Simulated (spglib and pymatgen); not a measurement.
Space group Fm-3m (No. 225); a = 10.145 Å, b = 10.145 Å, c = 10.145 Å, α = 90.00°, β = 90.00°, γ = 90.00°

```
atom  site  symmetry       x       y       z
----  ----  --------  ------  ------  ------
K       8c      -43m  0.2500  0.2500  0.2500
K       4b      m-3m  0.5000  0.5000  0.5000
Na      4a      m-3m  0.0000  0.0000  0.0000
```

**Question.** Do the factor-group analysis of the Γ-point phonons.

**Answer.** Point group m-3m, 4 atoms in the primitive cell, 12 modes. Γ = T2g + 3T1u. Acoustic: T1u. IR active: 2T1u. Raman active: T2g. Silent: none. (Labels as in phonopy's character tables, standard setting.)

The structure is the DFT-relaxed one (GGA, GGA+U or r2SCAN) of Materials Project entry mp-1184893. By spglib and pymatgen, symprec 0.01 Å.
